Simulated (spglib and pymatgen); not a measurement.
# Na$_{2}$MnAsCO$_{7}$ in P2₁/m

Space group P2₁/m (No. 11); a = 5.3925 Å, b = 6.7949 Å, c = 9.1408 Å, α = γ = 90.00°, β = 92.19°

```csv
atom,site,symmetry,x,y,z
Na,4f,1,0.7690,0.0000,0.2257
Mn,2e,m,0.2217,0.7500,0.3499
As,2e,m,0.2926,0.2500,0.4268
C,2e,m,0.2804,0.7500,0.0744
O,2e,m,0.7265,0.2500,0.0630
O,2e,m,0.0705,0.7500,0.1476
O,2e,m,0.4794,0.7500,0.1587
O,4f,1,0.2087,0.0487,0.3237
O,2e,m,0.1625,0.2500,0.5942
O,2e,m,0.6167,0.2500,0.4537
```

**Question.** Describe the stacking of atomic layers parallel to (010) and the surface mesh of an ideal cut.

**Answer.** Surface mesh 5.393 Å × 9.141 Å, angle 92.2°, area 49.26 Å². The stacking repeats (up to a lateral shift) every 6.795 Å. Layers (atoms within 0.1 Å grouped), per mesh:

| layer | height (Å) | atoms | gap to next (Å) |
|---|---|---|---|
| 1 | 0.00 | As C Mn O5 | 1.37 |
| 2 | 1.37 | O | 0.33 |
| 3 | 1.70 | Na2 | 0.33 |
| 4 | 2.03 | O | 1.37 |
| 5 | 3.40 | As C Mn O5 | 1.37 |
| 6 | 4.77 | O | 0.33 |
| 7 | 5.10 | Na2 | 0.33 |
| 8 | 5.43 | O | 1.37 |

The structure is the DFT-relaxed one (GGA, GGA+U or r2SCAN) of Materials Project entry mp-773119. Analysis: spglib and pymatgen, 0.01 Å.
